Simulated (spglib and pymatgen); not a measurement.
Y3Ni: one structure

```
CELL_PARAMETERS angstrom
      6.87260     0.00000     0.00000
      0.00000     9.81303     0.00000
      0.00000     0.00000     6.32818
ATOMIC_POSITIONS crystal
  Y  0.67042 0.06851 0.31978
  Y  0.32958 0.93149 0.68022
  Y  0.82958 0.93149 0.81978
  Y  0.17042 0.06851 0.18022
  Y  0.17042 0.43149 0.18022
  Y  0.82958 0.56851 0.81978
  Y  0.32958 0.56851 0.68022
  Y  0.67042 0.43149 0.31978
  Y  0.53853 0.25000 0.85335
  Y  0.46147 0.75000 0.14665
  Y  0.96147 0.75000 0.35335
  Y  0.03853 0.25000 0.64665
  Ni 0.88410 0.25000 0.05636
  Ni 0.11590 0.75000 0.94364
  Ni 0.61590 0.75000 0.55636
  Ni 0.38410 0.25000 0.44364
```

Task: Compute the reciprocal basis b1, b2, b3 (a_i·b_j = 2π δ_ij).

Result: rows in 1/Å:
```
0.9142  0.0000  0.0000
0.0000  0.6403  0.0000
0.0000  0.0000  0.9929
```

Zone volume 0.5812 Å⁻³.

Task: Reduce the Γ-centred 4×3×4 Monkhorst–Pack mesh by symmetry and time reversal: how many points are left?

Result: 18 of 48.

Coordinates from mp-1105633 of the Materials Project (computed, not measured). Worked out with spglib and pymatgen to 0.01 Å.
